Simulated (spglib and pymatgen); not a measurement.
MnRe(PbO3)2 structure problem

A powder of MnRe(PbO$_{3}$)$_{2}$ is cubic.

Simulated powder pattern, Cu Kα, λ = 1.54184 Å (kinematic, ideal powder, no thermal factors, no anomalous dispersion; the 18 strongest lines at most, above 1 %, up to 2θ = 90°):

| 2θ (°) | I/Imax (%) |
|---|---|
| 18.83 | 11 |
| 21.78 | 4.9 |
| 30.99 | 100 |
| 36.52 | 5.6 |
| 38.20 | 7.0 |
| 44.40 | 27 |
| 48.63 | 2.3 |
| 49.98 | 2.9 |
| 55.13 | 41 |
| 58.79 | 2.4 |
| 64.60 | 17 |
| 67.95 | 2.4 |
| 69.05 | 1.6 |
| 73.37 | 18 |
| 77.60 | 2.3 |
| 81.76 | 6.0 |
| 84.85 | 1.4 |
| 89.97 | 23 |

Question: Assign Miller indices and find the cell.

Answer: With 1/d² = (h² + k² + l²)/a², the values of sin²θ stand in the ratios 3 : 4 : 8 : 11 : 12 : 16 : 19 : 20 : 24 : 27 : 32 : 35 : 36 : 40 : 44 : 48 : 51 : 56. Centring F, a = 8.161 Å, b = 8.161 Å, c = 8.161 Å, α = 90.00°, β = 90.00°, γ = 90.00°. Lines: 18.83° (111), 21.78° (200), 30.99° (220), 36.52° (311), 38.20° (222), 44.40° (400), 48.63° (331), 49.98° (420), 55.13° (422), 58.79° (511)+(333), 64.60° (440), 67.95° (531), 69.05° (442)+(600), 73.37° (620), 77.60° (622), 81.76° (444), 84.85° (551)+(711), 89.97° (642). The structure behind the pattern has space group Fm-3m (No. 225); the lines alone need not fix it.

The structure is the DFT-relaxed one (GGA, GGA+U or r2SCAN) of Materials Project entry mp-1084762. Analysis: spglib and pymatgen, 0.01 Å.
